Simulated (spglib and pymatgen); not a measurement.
```cif
data_In72Te108
_chemical_formula_sum 'In72 Te108'
_space_group_name_H-M_alt 'F-43m'
_space_group_IT_number 216
_space_group_name_Hall 'F -4 2 3'
_cell_length_a 18.97441
_cell_length_b 18.97441
_cell_length_c 18.97441
_cell_angle_alpha 90.000
_cell_angle_beta 90.000
_cell_angle_gamma 90.000
loop_
_atom_site_label
_atom_site_type_symbol
_atom_site_symmetry_multiplicity
_atom_site_Wyckoff_symbol
_atom_site_fract_x
_atom_site_fract_y
_atom_site_fract_z
_atom_site_occupancy
In1 In 48 h 0.07925 0.07925 0.25354 1
In2 In 24 g 0.25000 0.25000 0.58140 1
Te1 Te 24 f 0.00000 0.00000 0.34774 1
Te2 Te 48 h 0.15549 0.15549 0.99153 1
Te3 Te 16 e 0.32584 0.32584 0.32584 1
Te4 Te 16 e 0.65689 0.65689 0.65689 1
Te5 Te 4 a 0.00000 0.00000 0.00000 1
```

Task: Which lines does a powder of this crystal give with Mo Kα radiation (λ = 0.71073 Å)?

Result: Simulated powder pattern, Mo Kα, λ = 0.71073 Å (kinematic, ideal powder, no thermal factors, no anomalous dispersion; the 30 strongest lines at most, above 1 %, up to 2θ = 45°):

| 2θ (°) | d (Å) | I/Imax (%) | hkl |
|---|---|---|---|
| 9.37 | 4.353 | 3.8 | (331) |
| 11.17 | 3.652 | 100 | (333)+(511) |
| 12.72 | 3.207 | 9.1 | (531) |
| 12.90 | 3.162 | 4.0 | (600)+(442) |
| 13.61 | 3.000 | 2.6 | (620) |
| 14.11 | 2.894 | 3.0 | (533) |
| 14.27 | 2.860 | 4.5 | (622) |
| 15.52 | 2.631 | 5.1 | (640) |
| 16.11 | 2.536 | 4.3 | (642) |
| 16.54 | 2.470 | 5.9 | (731)+(553) |
| 17.64 | 2.318 | 3.4 | (733) |
| 17.77 | 2.301 | 5.4 | (820)+(644) |
| 18.29 | 2.236 | 74 | (660) |
| 19.65 | 2.083 | 4.0 | (911)+(753) |
| 21.48 | 1.907 | 45 | (933)+(755) |
| 24.76 | 1.658 | 3.2 | (955)+(11 3 1) |
| 25.51 | 1.609 | 4.0 | (11 3 3)+(973) |
| 25.98 | 1.581 | 11 | (12 0 0)+(884) |
| 26.97 | 1.524 | 5.8 | (11 5 3)+(975) |
| 27.75 | 1.482 | 4.8 | (886)+(12 4 2) |
| 28.35 | 1.451 | 18 | (993)+(11 5 5) |
| 31.95 | 1.291 | 21 | (12 6 6)+(10 10 4) |
| 33.95 | 1.217 | 10 | (15 3 3)+(999) |
| 34.52 | 1.198 | 4.4 | (15 5 1)+(11 11 3) |
| 35.15 | 1.177 | 2.9 | (14 8 0)+(12 10 4) |
| 37.06 | 1.118 | 5.5 | (12 12 0)+(16 4 4) |
| 38.83 | 1.069 | 7.8 | (15 9 3)+(17 5 1) |
| 41.63 | 1.000 | 6.1 | (18 6 0)+(16 10 2) |
| 43.24 | 0.965 | 3.8 | (15 9 9)+(13 13 7) |
| 44.23 | 0.944 | 3.0 | (14 12 8)+(18 8 4) |

The structure is the DFT-relaxed one (GGA, GGA+U or r2SCAN) of Materials Project entry mp-622511. By spglib and pymatgen, symprec 0.01 Å.
